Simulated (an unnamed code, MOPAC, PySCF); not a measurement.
Quantity: vertical ionisation energy (energy after one electron is removed minus that of the parent at the parent's geometry), in eV, for 25 gas-phase cases. Each level is set beside frozen-core CCSD(T)/cc-pVTZ (unnamed code) at the same geometry; that level has limits of its own, so these are differences and not errors against nature. The cases were drawn at random from main-group species without core potentials whose T1 diagnostic is under 0.02 (0.04 for open shells) and whose DFT solution showed no instability where it was tested. HF, MP2 and DFT values come from PySCF or the unnamed code, semi-empirical ones (differences of heats of formation) from MOPAC.

```csv
case,reference level,PBE-D3(BJ)/def2-TZVP
`C#N`,13.69,13.73
`C1[SiH2][SiH2][SiH2]1`,9.12,8.82
`[H]/B=C1\CO1`,8.49,8.39
`[SiH2]=C([SiH3])[SiH3]`,9.04,8.75
`C=[Si]([SiH3])[SiH3]`,8.51,8.41
`[SiH2]=[SiH]C[SiH3]` (Si–Si–C–Si torsion 71°),7.74,7.60
`BB1C=C1`,10.38,10.27
`CN[SiH2]N`,8.91,8.38
`BBB=C`,9.23,9.17
`BC#CB`,10.99,10.54
"`CCBO` (C–C–B–O torsion 0°, C–B–O–H torsion 0°)",10.98,10.25
`CN(C)C`,8.33,8.14
"`CNCO` (C–N–C–O torsion 171°, N–C–O–H torsion -49°)",9.24,8.87
`CSC`,8.67,8.50
"`O[SiH2][SiH]=[SiH2]` (H–O–Si–Si torsion 169°, O–Si–Si–Si torsion -23°)",7.85,7.74
`OC1=CB1` (H–O–C–C torsion 180°),10.63,10.30
`[SiH3][Si@@H]1O[SiH2]1`,8.84,8.67
`C=[SiH]CC` (C–Si–C–C torsion 0°),8.32,8.30
`OB1C=C1` (H–O–B–C torsion 180°),10.18,9.87
`CO[SiH3]`,10.77,10.11
`C[SiH2][SiH]=[SiH2]` (C–Si–Si–Si torsion 105°),7.80,7.67
`BC(B)C`,11.06,10.48
`NC[SiH2]N`,8.74,8.17
`BB(C)C`,10.09,9.56
`C/C=C/[SiH3]`,9.86,9.40
```

```
level                                            cases  mean signed difference  mean absolute difference  largest
-----------------------------------------------  -----  ----------------------  ------------------------  -------
B3LYP-D3(BJ)/def2-TZVP                               7                  -0.128                     0.128   -0.319
PBE-D3(BJ)/def2-TZVP                                25                  -0.296                     0.299    -0.72
PBE0-D3(BJ)/def2-TZVP                                7                  -0.200                     0.200   -0.331
ωB97X-D3(BJ)/def2-TZVP                               9                  -0.074                     0.086   -0.138
frozen-core MP2/cc-pVTZ                             25                  +0.113                     0.131    +0.48
B3LYP/6-31G*                                        24                  -0.271                     0.271    -0.49
PBE/6-31G*                                          23                  -0.421                     0.421    -0.90
SVWN5/6-31G*                                        19                  -0.281                     0.295    -0.83
minus the HOMO energy of AM1                        24                  +0.210                     0.354    +0.85
minus the HOMO energy of B3LYP-D3(BJ)/def2-TZVP      7                   -2.75                      2.75    -3.58
minus the HOMO energy of B3LYP/6-31G*               24                   -2.77                      2.77    -3.91
minus the HOMO energy of HF/3-21G                   25                  +0.308                      0.44    +0.86
minus the HOMO energy of HF/6-31G*                  25                  +0.269                      0.48    +1.12
minus the HOMO energy of HF/STO-3G                  25                   -2.04                      2.04    -4.33
minus the HOMO energy of PBE-D3(BJ)/def2-TZVP       25                   -3.47                      3.47    -4.70
minus the HOMO energy of PBE0-D3(BJ)/def2-TZVP       7                   -2.00                      2.00    -2.33
minus the HOMO energy of PM3                        24                  +0.179                      0.59    +1.41
minus the HOMO energy of PM6                        24                  -0.355                     0.417    -1.05
minus the HOMO energy of PM7                        24                  +0.211                     0.347    +0.91
minus the HOMO energy of SVWN5/6-31G*               24                   -3.68                      3.68    -4.94
minus the HOMO energy of ωB97X-D3(BJ)/def2-TZVP      9                  +0.156                     0.156   +0.316
HF/6-31G*                                           25                   -1.15                      1.15    -1.74
HF/cc-pVTZ                                          25                   -1.16                      1.16    -1.74
```

PBE-D3(BJ)/def2-TZVP lies farthest off for `CCBO` (C–C–B–O torsion 0°, C–B–O–H torsion 0°) (-0.72 eV); `CO[SiH3]` (-0.66 eV); `BC(B)C` (-0.58 eV). It lies closest for `C=[SiH]CC` (C–Si–C–C torsion 0°) (-0.025 eV); `C#N` (+0.047 eV); `BBB=C` (-0.054 eV).
